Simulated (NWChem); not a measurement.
Isomers of C$_{2}$H$_{4}$F$_{2}$Si, each optimised at B3LYP/6-31G* with NWChem, gas phase unless a solvent is named. Flexible species stand in one conformer each, which need not be the lowest. Pople sets run with spherical d functions. Relative energies count from the lowest isomer at each level and are electronic, without zero-point energy, on those geometries. Shieldings are non-relativistic GIAO values without spin-orbit effects.

A: FC(F)=C[SiH3]
B: C=C(F)[SiH2]F
C: C=C[SiH](F)F
D: C(=C(\F)[SiH3])/F

```
quantity                                                    A     B     C      D
--------------------------------------------------------  ---  ----  ----  -----
relative energy, B3LYP/def2-TZVP (kcal/mol)               ___  53.8   0.0  106.3
relative energy, PBE0/def2-TZVP (kcal/mol)                ___  53.2   0.0  104.3
relative energy, TPSSh/def2-TZVP (kcal/mol)               ___  51.2   0.0  100.9
dipole (D), B3LYP/6-31G*                                  ___  0.19  2.14   0.23
29Si shift against tetramethylsilane, B3LYP/6-31G* (ppm)  ___  -2.2  -9.6  -58.1
```

Problem. What belongs in the gaps?

Solution. 
- relative energy, B3LYP/def2-TZVP (kcal/mol), A: 94.6
- relative energy, PBE0/def2-TZVP (kcal/mol), A: 90.9
- relative energy, TPSSh/def2-TZVP (kcal/mol), A: 89.0
- dipole (D), B3LYP/6-31G*, A: 0.74
- 29Si shift against tetramethylsilane, B3LYP/6-31G* (ppm), A: -51.6
